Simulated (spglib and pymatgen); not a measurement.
**Tm$_{2}$Au: a form to analyse**

An unreduced description of a crystal follows.

```
CELL_PARAMETERS angstrom
     -6.98468     0.00000     8.73568
      0.00000     4.86858     8.73568
      0.00000     4.86858     0.00000
ATOMIC_POSITIONS crystal
  Au 0.53938 0.84771 0.42987
  Au 0.02558 0.16715 0.61043
  Au 0.52558 0.36151 0.41607
  Au 0.03938 0.65335 0.62423
  Tm 0.76952 0.34431 0.93327
  Tm 0.79544 0.67055 0.10703
  Tm 0.13474 0.23636 0.04122
  Tm 0.29544 0.31839 0.45919
  Tm 0.93022 0.94088 0.83670
  Tm 0.26952 0.69647 0.58111
  Tm 0.43022 0.77850 0.99908
  Tm 0.63474 0.07398 0.20360
```

**Question.** Determine the space group and list the independent atoms.

**Answer.** Orthorhombic, point group mmm, Pearson symbol oP12; the primitive cell holds 12 atoms. Sites, in one of the equivalent choices of origin:

Space group Pnma (No. 62); a = 6.9847 Å, b = 4.8686 Å, c = 8.7357 Å, α = β = γ = 90.00°

```json
[
 {"atom": "Tm", "site": "4c", "symmetry": ".m.", "x": "0.1477", "y": "0.7500", "z": "0.0812"},
 {"atom": "Tm", "site": "4c", "symmetry": ".m.", "x": "0.4870", "y": "0.2500", "z": "0.1761"},
 {"atom": "Au", "site": "4c", "symmetry": ".m.", "x": "0.2431", "y": "0.7500", "z": "0.4028"}
]
```

The structure is the DFT-relaxed one (GGA, GGA+U or r2SCAN) of Materials Project entry mp-1095690. (spglib and pymatgen; tolerance 0.01 Å.)
